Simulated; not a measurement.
A set of cells, compared by their band gap.

Cell A: a slab of C (diamond, Fd-3m) cut along (111), 6 atoms, hexagonal cell of 2.53 Å (5.5 Å²), symmetry P-3m1, 4.8 Å thick under 16 Å of vacuum, in-plane vectors held at the crystal's; planes from bottom to top: H | C × 4 | H; added, foreign or displaced atoms, above the top plane and below the bottom plane: two times H bound to 1 C at 1.11 Å; spin state with PBE: run without spin, k-point mesh 13×13×1.
```yaml
crystal:
  lattice:
    - [2.52552, 0.00000, 0.00000]
    - [1.26276, 2.18716, 0.00000]
    - [0.00000, 0.00000, 20.82050]
  atoms:
    - { symbol: C, position: [0.00000, 0.00000, 0.43916] }
    - { symbol: C, position: [0.33333, 0.33333, 0.46255] }
    - { symbol: C, position: [0.33333, 0.33333, 0.53745] }
    - { symbol: C, position: [0.66667, 0.66667, 0.56084] }
    - { symbol: H, position: [0.00000, 0.00000, 0.38590] }
    - { symbol: H, position: [0.66667, 0.66667, 0.61410] }
```

Cell B: a slab of C (diamond, Fd-3m) cut along (111), 8 atoms, hexagonal cell of 2.53 Å (5.5 Å²), symmetry P-3m1, 6.8 Å thick under 16 Å of vacuum, in-plane vectors held at the crystal's; planes from bottom to top: H | C × 6 | H; added, foreign or displaced atoms, above the top plane and below the bottom plane: two times H bound to 1 C at 1.11 Å; spin state with PBE: run without spin, k-point mesh 13×13×1.
```xyz
8
Lattice="2.5255 0.0000 0.0000 1.2628 2.1872 0.0000 0.0000 0.0000 22.8826" Properties=species:S:1:pos:R:3 pbc="T T T"
C      0.0000     0.0000     9.1433
C      1.2628     0.7291     9.6310
C      1.2628     0.7291    11.1845
C      2.5255     1.4581    11.6981
C      2.5255     1.4581    13.2516
C      2.5255     0.0000    13.7393
H      0.0000     0.0000     8.0343
H      2.5255     0.0000    14.8483
```

Cell C: a slab of C (diamond, Fd-3m) cut along (111), 10 atoms, hexagonal cell of 2.53 Å (5.5 Å²), symmetry P-3m1, 8.9 Å thick under 16 Å of vacuum, in-plane vectors held at the crystal's; planes from bottom to top: H | C × 8 | H; added, foreign or displaced atoms, above the top plane and below the bottom plane: two times H bound to 1 C at 1.11 Å; spin state with PBE: run without spin, k-point mesh 13×13×1.
```
CELL_PARAMETERS angstrom
      2.52552     0.00000     0.00000
      1.26276     2.18716     0.00000
      0.00000     0.00000    24.94466
ATOMIC_POSITIONS crystal
  C  0.00000 0.00000 0.36656
  C  0.33333 0.33333 0.38611
  C  0.33333 0.33333 0.44837
  C  0.66667 0.66667 0.46899
  C  0.66667 0.66667 0.53101
  C  0.00000 0.00000 0.55163
  C  0.00000 0.00000 0.61389
  C  0.33333 0.33333 0.63344
  H  0.00000 0.00000 0.32210
  H  0.33333 0.33333 0.67790
```

Computed with an electronic-structure code (plane waves, PAW), its PAW set soft_1, cutoff 420 eV, 500 eV for r2SCAN. The structures are at rest with PBE, within the held lattices; other levels are single points on them. HSE06 runs on coarser k-point meshes, which give the PBE gaps of the finer ones within 0.03 eV. Neutral cells; Fermi-Dirac smearing of at most 0.05 eV in the solids, energies taken to zero width. The lattices are those relaxed with PBE, so at other levels the solids can be strained, which adds to the spread. No structure search was made; lower ones may exist. Values are for these cell sizes. A dispersion term ran beside these levels; it doesn't touch the electrons. Gaps are highest filled to lowest empty Kohn-Sham level on the run's k-point mesh, states of defects and surfaces included; edges off the mesh make the true gap smaller, and under 0.08 eV counts as none.

Task: Give the band gap (eV) at the level HSE06, cell by cell.

Result: 
```json
[
 {"cell": "A", "HSE06": "3.86"},
 {"cell": "B", "HSE06": "3.65"},
 {"cell": "C", "HSE06": "3.53"}
]
```

With HSE06 the value is lowest for C and highest for A.

Task: And at the other levels?

Result: 
| cell | PBE | r2SCAN |
|---|---|---|
| A | 3.01 | 3.49 |
| B | 2.87 | 3.32 |
| C | 2.79 | 3.23 |

With PBE the value is lowest for C and highest for A. With r2SCAN the value is lowest for C and highest for A.

The program is a quantum-chemistry and plane-wave code.
